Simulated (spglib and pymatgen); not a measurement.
## La3AgSnS7: a form to analyse

An unreduced description of a crystal follows.

```
CELL_PARAMETERS angstrom
     -9.01148    -4.79167    -2.36551
      8.12383    16.54502     5.13960
     11.31973     3.09299    -2.98694
ATOMIC_POSITIONS crystal
  Ag 0.74550 0.54912 0.79166
  Ag 0.24550 0.54912 0.29166
  La 0.98812 0.77603 0.93922
  La 0.11058 0.90788 0.57107
  La 0.54369 0.41727 0.08046
  La 0.84418 0.32221 0.98540
  La 0.72172 0.19036 0.35355
  La 0.28861 0.68097 0.84416
  S  0.66310 0.65040 0.34032
  S  0.65507 0.45545 0.37271
  S  0.49118 0.28146 0.97138
  S  0.68537 0.64279 0.06005
  S  0.81569 0.88245 0.86185
  S  0.42436 0.71550 0.40542
  S  0.05998 0.12693 0.04419
  S  0.39458 0.81678 0.00670
  S  0.22266 0.44784 0.63776
  S  0.79483 0.03326 0.45052
  S  0.64902 0.21579 0.69518
  S  0.46140 0.38274 0.57266
  S  0.28046 0.97131 0.38857
  S  0.54561 0.06498 0.98224
  Sn 0.42388 0.88245 0.47004
  Sn 0.25721 0.21579 0.30337
```

**Question.** Determine the space group and list the independent atoms.

**Answer.** Hexagonal, point group 6, Pearson symbol hP24; the primitive cell holds 24 atoms. Sites, in one of the equivalent choices of origin:

Space group P6₃ (No. 173); a = b = 10.477 Å, c = 6.071 Å, α = β = 90.00°, γ = 120.00°

```
atom  site  symmetry       x       y       z
----  ----  --------  ------  ------  ------
La      6c         1  0.1319  0.3588  0.0819
Ag      2a       3..  0.0000  0.0000  0.0025
Sn      2b       3..  0.6667  0.3333  0.1575
S       6c         1  0.2677  0.1664  0.0552
S       6c         1  0.5159  0.0937  0.3278
S       2b       3..  0.3333  0.6667  0.2657
```

Coordinates from mp-542888 of the Materials Project (computed, not measured). By spglib and pymatgen, symprec 0.01 Å.
